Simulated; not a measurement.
# Dielectric function and optical constants of NiBi2, part 2 of 2

What colour and refractive index does NiBi2 have at this level of theory?

DFT, PBE, plane-wave PAW, default files, scalar-relativistic, independent-particle optical response without local fields.

So far. Step 2 (Ground state and bands): There are states at the Fermi level within the smearing, so the occupations stay smeared and the carriers get a Drude term. The cell is left with a pressure of 2.5 GPa and forces up to 0.14 eV/Å, as it stands unrelaxed at this level.

**3. Spectrum (continued)**

Re ε against photon energy:

```csv
photon energy (eV),E ∥ x,E ∥ y,E ∥ z
1,-2.53,-2.37,-3.65
2,-5.93,-0.572,-11.7
3,-5.52,-5.42,-6.53
4,-9.43,-6.60,-9.18
5,-7.25,-5.88,-7.77
6,-4.50,-4.61,-5.22
7,-3.48,-3.39,-3.35
8,-2.22,-2.23,-2.04
9,-1.49,-1.50,-1.36
10,-0.929,-0.830,-0.780
11,-0.471,-0.633,-0.408
12,-0.282,-0.456,-0.257
13,-0.245,-0.274,-0.155
14,-0.112,-0.163,-0.144
15,0.0189,-0.0537,-0.00481
16,0.0866,0.0669,0.0955
17,0.177,0.157,0.184
18,0.350,0.340,0.330
19,0.475,0.498,0.485
20,0.602,0.619,0.605
```

Table of refractive index n and extinction k by photon energy:

```csv
photon energy (eV),"n, E ∥ x","k, E ∥ x","n, E ∥ y","k, E ∥ y"
1,5.07,5.31,3.89,4.18
2,3.44,4.22,3.76,3.84
3,2.77,3.63,2.59,3.48
4,1.76,3.54,1.79,3.13
5,1.02,2.88,1.37,2.78
6,0.865,2.29,1.03,2.38
7,0.680,1.99,0.779,2.00
8,0.558,1.59,0.658,1.63
9,0.560,1.34,0.582,1.35
10,0.525,1.10,0.623,1.10
11,0.590,0.905,0.636,1.02
12,0.639,0.831,0.621,0.918
13,0.616,0.790,0.595,0.792
14,0.583,0.673,0.590,0.715
15,0.602,0.586,0.569,0.614
16,0.589,0.510,0.559,0.495
17,0.574,0.391,0.548,0.379
18,0.644,0.255,0.628,0.232
19,0.716,0.194,0.728,0.179
20,0.789,0.147,0.800,0.143
```

Values under 1 per cm are given as 1. Absorption coefficient against photon energy:

```csv
photon energy (eV),E ∥ x (1/cm),E ∥ y (1/cm),E ∥ z (1/cm)
0.500,3.7e5,4.5e5,4.4e5
1.000,5.4e5,4.2e5,5.7e5
1.500,7.1e5,5.7e5,7.7e5
2.000,8.5e5,7.8e5,9.6e5
2.500,9.7e5,1.0e6,1.0e6
3.000,1.1e6,1.1e6,1.1e6
3.500,1.3e6,1.2e6,1.3e6
4.000,1.4e6,1.3e6,1.4e6
4.500,1.5e6,1.3e6,1.5e6
5.000,1.5e6,1.4e6,1.5e6
5.500,1.4e6,1.4e6,1.5e6
6.000,1.4e6,1.4e6,1.4e6
6.500,1.4e6,1.4e6,1.4e6
7.000,1.4e6,1.4e6,1.4e6
7.500,1.3e6,1.4e6,1.3e6
8.000,1.3e6,1.3e6,1.2e6
8.500,1.2e6,1.3e6,1.2e6
9.000,1.2e6,1.2e6,1.2e6
9.500,1.2e6,1.2e6,1.1e6
10.000,1.1e6,1.1e6,1.0e6
10.500,1.1e6,1.1e6,1.0e6
11.000,1.0e6,1.1e6,9.8e5
11.500,1.0e6,1.1e6,9.8e5
12.000,1.0e6,1.1e6,1.0e6
12.500,1.0e6,1.1e6,1.0e6
13.000,1.0e6,1.0e6,1.0e6
13.500,1.0e6,1.0e6,1.0e6
14.000,9.5e5,1.0e6,1.0e6
14.500,9.1e5,9.6e5,9.4e5
15.000,8.9e5,9.3e5,9.0e5
15.500,8.5e5,8.6e5,8.6e5
16.000,8.3e5,8.0e5,8.0e5
16.500,7.6e5,7.4e5,7.3e5
17.000,6.7e5,6.5e5,6.6e5
17.500,5.3e5,5.1e5,5.5e5
18.000,4.6e5,4.2e5,4.6e5
18.500,4.2e5,3.7e5,4.0e5
19.000,3.7e5,3.4e5,3.4e5
19.500,3.2e5,3.1e5,3.0e5
20.000,3.0e5,2.9e5,2.7e5
```

The loss function −Im 1/ε at q → 0 by energy loss; read off at these points:

```csv
energy loss (eV),E ∥ x,E ∥ y,E ∥ z
1.0,0.0185,0.0306,0.0170
2.0,0.0331,0.0346,0.0283
3.0,0.0463,0.0510,0.0474
4.0,0.0510,0.0663,0.0528
5.0,0.0675,0.0823,0.0629
6.0,0.110,0.108,0.0826
7.0,0.139,0.147,0.133
8.0,0.220,0.224,0.239
9.0,0.335,0.334,0.365
10.0,0.526,0.533,0.602
11.0,0.784,0.623,0.814
12.0,0.880,0.756,0.854
13.0,0.965,0.978,0.994
14.0,1.25,1.14,1.14
15.0,1.42,1.42,1.45
16.0,1.63,1.78,1.71
17.0,1.93,2.11,1.93
17.2,2.01,2.12,1.93
18.0,1.43,1.45,1.51
19.0,0.919,0.824,0.848
20.0,0.559,0.525,0.515
```

Optical constants at common wavelengths, from n + ik = √ε:

```csv
wavelength (nm),n x,k x,R (%) x,1/α x,n y,k y,R (%) y,1/α y
1550,5.23,5.923,71.7,21 nm,3.36,5.044,69.8,24 nm
1064,4.75,5.098,67.8,17 nm,4.08,3.845,59.8,22 nm
633,3.49,4.257,63.5,12 nm,3.79,3.848,59.8,13 nm
532,3.14,3.916,61.3,11 nm,3.35,3.986,61.5,11 nm
405,2.75,3.629,59.6,8.9 nm,2.55,3.474,58.7,9.3 nm
248,1.02,2.880,67.0,6.9 nm,1.37,2.784,59.0,7.1 nm
193,0.80,2.137,59.2,7.2 nm,0.87,2.181,57.7,7.0 nm
```

In reflection the computed colour is light grey: x = 0.316, y = 0.333, luminous reflectivity 63 %.

**4. Results**

```yaml
gap_on_the_path: 0 eV
main_peak_of_the_optical_conductivity_above_1_ev_first_axis: 3.25 eV
drude_plasma_energy_first_axis: 3.99 eV
centre_of_weight_of_the_strongest_loss_peak_in_the_window_first_axis: 16.4 eV
```

In words: At this level (PBE, independent particles) NiBi2 is a metal with a Drude plasma energy of 4.0 eV along x, 4.9 eV along y and 4.3 eV along z; it reflects 62 % at 550 nm for E ∥ x. Along x the bare Drude plasma energy is 4.0 eV; Re ε first rises through zero at 14.68 eV, higher, since interband strength adds to the carriers'. The strongest loss structure up to 20 eV has its centre of weight at 16.4 eV; a free-electron gas of the 69.5 electrons in the f-sum would put its plasmon at 26.2 eV. In reflection the computed colour is light grey: x = 0.316, y = 0.333, luminous reflectivity 63 %. In the base run ε includes the program's bounded estimate of what the bands above those summed add. The carriers' damping of 0.03 eV is typed, not computed; at 0.8 eV the carriers give 2 % of Im ε along the first axis; the rest comes from the sum over bands, which at low energy also holds close bands and the noise of the mesh. The run has no spin polarisation; magnetic order or correlation, untested here, could change the spectrum. Spin-orbit coupling is left out although heavy atoms are present. The Fermi-Dirac width of 0.05 eV acts as an electron temperature of 580 K in the carriers' term.

Measured cost of this study's runs, whether or not they are used above (PBE, NiBi2, 6 atoms, k-mesh 6×6×4, cutoff 420 eV), all on 4 threads of Intel Xeon Platinum 8488C (Sapphire Rapids), shared host:

| run | dense mesh | wall time |
| --- | --- | --- |
| SCF and bands | – | 6.9 s |
| SCF and optical response | 6×6×4 | 11 min |

[Logs are printed without paths, hosts, clocks, repeated set-up lines and the standing remarks that a program may print on its own settings, such as how far it seeks lower states.]

[Hosts, paths, dates, database ids (printed as entryN), source tags and the programs' standing remarks are cut or masked in the printed files.]
